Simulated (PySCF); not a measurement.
Gas-phase reaction: 3 (CH₃)₂Si + 2 SiH₃ + 4 CH₄ → 5 ethylsilane

Method: PySCF energies plus ideal-gas RRHO corrections (1 bar). † marks an energy on the PBE0/def2-TZVP geometry and frequencies; other levels use their own. 6-31G* has spherical d functions here. Open shells (unrestricted): SiH₃ (multiplicity 2); the rest are closed-shell singlets. B3LYP is the form with VWN-RPA correlation. (CH₃)₂Si: computed as isolated molecules; such fragments, hydroxides, amides, oligomers or adducts are transient or little studied in the gas.

B3LYP/6-31G* gives ΔH°(298 K) = -663 kJ.

### Question
What do PBE0/def2-SVP†, M06-2X/def2-TZVP†, PBE/def2-TZVP† give?

### Answer
PBE0/def2-SVP†: -746 kJ; M06-2X/def2-TZVP†: -685 kJ; PBE/def2-TZVP†: -665 kJ. For scale, ΔH°(298 K) is -663 kJ at this level, -715 kJ at ωB97M-V/def2-TZVP†, and runs from -902 to -588 kJ over the 20 levels computed († marks an energy on the PBE0/def2-TZVP geometry).
